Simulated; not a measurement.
A geometry optimisation was started from the structure below. [Al(Me)2(OH)]+ (intended: bonds 2 Al–C, 1 Al–O, 6 C–H, 1 H–O), torsions set: C2-Al1-C6-H7 = 90 deg, C6-Al1-C2-H3 = 180 deg.

```xyz
11

Al     0.3197    -0.0780     0.2199
C     -1.1762    -1.4046     0.2113
H     -0.9530    -2.2580     0.8562
H     -1.3946    -1.8027    -0.7811
H     -2.1002    -0.9656     0.5983
C      0.3272     1.6284    -0.8205
H     -0.1025     2.4495    -0.2418
H     -0.2835     1.5406    -1.7230
H      1.3245     1.9396    -1.1344
O      1.6426    -0.4157     1.1415
H      2.3961    -0.6335     1.6738
```
Charge +1, spin multiplicity 2.

Calculation: B3LYP (VWN5)/def2-TZVP, unrestricted.

After 26 energy evaluations the energy has fallen by 9.10 kcal/mol and the intended bonds are there. The end point (C1): minimum. The set torsions now read 114, -171°.

Final geometry:
```xyz
11

Al     0.4432    -0.1318     0.3362
C     -1.1904    -1.3124     0.0810
H     -0.9951    -2.0595     0.8542
H     -1.1301    -1.7009    -0.9346
H     -2.0798    -0.7126     0.2569
C      0.1719     1.5539    -0.8136
H      0.0844     2.3150    -0.0360
H     -0.7034     1.4528    -1.4456
H      1.1244     1.5632    -1.3475
O      1.7558    -0.3978     1.2518
H      2.5192    -0.5698     1.7973
```

At the end point <S²> = 0.76. Bonds are judged by distance (1.2 times the sum of covalent radii, 1.32 for bridging hydrogen, 1.5 where pieces are held stiffly; atoms across a flat four-ring of two O, N, S or halogen bridges, and doubly bridged s-block atoms, are not joined).
